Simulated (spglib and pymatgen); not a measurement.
Sr$_{3}$BCNCl$_{2}$ structure problem

This cell was written in a non-standard basis with a shifted origin.

```cif
data_C4B4Cl8N4Sr12
_chemical_formula_sum 'B4 C4 Cl8 N4 Sr12'
_space_group_name_H-M_alt 'P 1'
_space_group_IT_number 1
_cell_length_a 19.26879
_cell_length_b 18.82976
_cell_length_c 11.78330
_cell_angle_alpha 128.740
_cell_angle_beta 52.300
_cell_angle_gamma 167.746
loop_
_space_group_symop_operation_xyz
  'x, y, z'
loop_
_atom_site_label
_atom_site_type_symbol
_atom_site_fract_x
_atom_site_fract_y
_atom_site_fract_z
_atom_site_occupancy
B1 B 0.24645 0.91972 0.56984 1
B2 B 0.74645 0.42912 0.07924 1
B3 B 0.24645 0.41972 0.80284 1
B4 B 0.74645 0.92912 0.31224 1
C1 C 0.74645 0.45512 0.98704 1
C2 C 0.74645 0.95512 0.45644 1
C3 C 0.24645 0.89372 0.42564 1
C4 C 0.24645 0.39372 0.89504 1
Cl1 Cl 0.24645 0.13652 0.51214 1
Cl2 Cl 0.24645 0.63652 0.29414 1
Cl3 Cl 0.24645 0.67402 0.80164 1
Cl4 Cl 0.74645 0.67482 0.80244 1
Cl5 Cl 0.74645 0.21232 0.58794 1
Cl6 Cl 0.24645 0.17402 0.07964 1
Cl7 Cl 0.74645 0.17482 0.08044 1
Cl8 Cl 0.74645 0.71232 0.36994 1
N1 N 0.24645 0.92652 0.69224 1
N2 N 0.24645 0.42652 0.69404 1
N3 N 0.74645 0.92232 0.18984 1
N4 N 0.74645 0.42232 0.18804 1
Sr1 Sr 0.24645 0.31992 0.02814 1
Sr2 Sr 0.74645 0.52892 0.85394 1
Sr3 Sr 0.74645 0.00112 0.07634 1
Sr4 Sr 0.24645 0.34772 0.42294 1
Sr5 Sr 0.74645 0.50112 0.45914 1
Sr6 Sr 0.74645 0.79112 0.68854 1
Sr7 Sr 0.24645 0.81992 0.14494 1
Sr8 Sr 0.24645 0.05772 0.19354 1
Sr9 Sr 0.74645 0.29112 0.42694 1
Sr10 Sr 0.74645 0.02892 0.73714 1
Sr11 Sr 0.24645 0.55772 0.45514 1
Sr12 Sr 0.24645 0.84772 0.80574 1
```

Q: Find the space group, the conventional cell and the occupied Wyckoff positions.

A: Orthorhombic, point group mmm, Pearson symbol oP32; the primitive cell holds 32 atoms. Sites, in one of the equivalent choices of origin:

Space group Pnma (No. 62); a = 14.6872 Å, b = 4.0898 Å, c = 11.7833 Å, α = β = γ = 90.00°

| atom | site | symmetry | x | y | z |
|---|---|---|---|---|---|
| Sr | 4c | .m. | 0.1733 | 0.2500 | 0.1914 |
| Sr | 4c | .m. | 0.3833 | 0.2500 | 0.3692 |
| Sr | 4c | .m. | 0.1455 | 0.2500 | 0.5584 |
| B | 4c | .m. | 0.2453 | 0.2500 | 0.8835 |
| C | 4c | .m. | 0.2193 | 0.2500 | 0.7653 |
| N | 4c | .m. | 0.2479 | 0.7500 | 0.4991 |
| Cl | 4c | .m. | 0.0379 | 0.7500 | 0.1090 |
| Cl | 4c | .m. | 0.4996 | 0.2500 | 0.1390 |

Structure: Materials Project mp-616577, relaxed with DFT. Analysis: spglib and pymatgen, 0.01 Å.
